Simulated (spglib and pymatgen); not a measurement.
Space group P-4m2 (No. 115); a = 4.5953 Å, b = 4.5953 Å, c = 10.8157 Å, α = 90.00°, β = 90.00°, γ = 90.00°

```json
[
 {"atom": "Cs", "site": "1c", "symmetry": "-4m2", "x": "0.5000", "y": "0.5000", "z": "0.5000"},
 {"atom": "Li", "site": "2g", "symmetry": "2mm.", "x": "0.5000", "y": "0.0000", "z": "0.1433"},
 {"atom": "I", "site": "2e", "symmetry": "2mm.", "x": "0.0000", "y": "0.0000", "z": "0.2933"},
 {"atom": "I", "site": "1b", "symmetry": "-4m2", "x": "0.5000", "y": "0.5000", "z": "0.0000"}
]
```

All Li atoms are moved by 0.15 Å along [001], the rest is kept.

Question: Give the symmetry of the changed crystal and its independent sites.

Answer: Orthorhombic, point group mm2 (order 4, from 8), Pearson symbol oP6. Geometry alone; nothing is said of energy. Sites in one of the equivalent settings:

Space group Pmm2 (No. 25); a = 4.5953 Å, b = 4.5953 Å, c = 10.8157 Å, α = 90.00°, β = 90.00°, γ = 90.00°

```json
[
 {"atom": "Cs", "site": "1d", "symmetry": "mm2", "x": "0.5000", "y": "0.5000", "z": "0.5000"},
 {"atom": "Li", "site": "1c", "symmetry": "mm2", "x": "0.5000", "y": "0.0000", "z": "0.1572"},
 {"atom": "Li", "site": "1b", "symmetry": "mm2", "x": "0.0000", "y": "0.5000", "z": "0.8706"},
 {"atom": "I", "site": "1a", "symmetry": "mm2", "x": "0.0000", "y": "0.0000", "z": "0.2933"},
 {"atom": "I", "site": "1a", "symmetry": "mm2", "x": "0.0000", "y": "0.0000", "z": "0.7067"},
 {"atom": "I", "site": "1d", "symmetry": "mm2", "x": "0.5000", "y": "0.5000", "z": "0.0000"}
]
```

Coordinates from mp-569055 of the Materials Project (computed, not measured). Analysis: spglib and pymatgen, 0.01 Å.
